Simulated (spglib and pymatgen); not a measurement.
Space group C2/c (No. 15); a = 10.1680 Å, b = 14.5475 Å, c = 7.5030 Å, α = γ = 90.00°, β = 126.26°

```json
[
 {"atom": "Ce", "site": "4e", "symmetry": "2", "x": "0.0000", "y": "0.5005", "z": "0.2500"},
 {"atom": "Sm", "site": "4e", "symmetry": "2", "x": "0.0000", "y": "0.1328", "z": "0.7500"},
 {"atom": "I", "site": "8f", "symmetry": "1", "x": "0.1861", "y": "0.0591", "z": "0.2541"},
 {"atom": "I", "site": "8f", "symmetry": "1", "x": "0.1281", "y": "0.3161", "z": "0.0913"}
]
```

Problem. Do the factor-group analysis of the Γ-point phonons.

Solution. Point group 2/m, 12 atoms in the primitive cell, 36 modes. Γ = 8Ag + 10Bg + 8Au + 10Bu. Acoustic: Au + 2Bu. IR active: 7Au + 8Bu. Raman active: 8Ag + 10Bg. Silent: none. (Labels as in phonopy's character tables, standard setting.)

Coordinates from mp-570470 of the Materials Project (computed, not measured). Worked out with spglib and pymatgen to 0.01 Å.
